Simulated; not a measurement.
Molecule: sum formula NaBH₃ (charge -1, singlet). It need not be the lowest isomer of its formula. 
Structure (B3LYP-D3(BJ)/def2-TZVP minimum search):
```
B
H 1 1.1993
H 1 1.1993 2 119.51
H 1 1.1993 2 119.51 3 -166.10
Na 1 2.9807 2 94.04 3 96.95
```
Charge -1, spin multiplicity 1.

Basis-set convergence of Hartree-Fock and CCSD(T) correlation energies (hartree) with the program. Correlated levels leave the core frozen unless marked. No spin-orbit coupling. No relativistic terms. This anion needs diffuse functions, which these sets lack.

The Hartree-Fock reference is unstable (checked in the largest basis), which strains HF and MP2. The T1 diagnostic of CCSD in the largest basis is 0.091, which is high, so the coupled-cluster rows are less sure than usual.

```csv
basis,functions,E(HF),"E(corr, CCSD(T))",rough core time
def2-SVP,44,-188.14930,-0.16394,under 20 s
def2-TZVPP,105,-188.24234,-0.18940,under 20 s
def2-QZVPP,205,___,___,50 s
```

Task: Fill in the missing entries.

Result: 
- def2-QZVPP, E(HF): -188.25272
- def2-QZVPP, E(corr, CCSD(T)): -0.19518
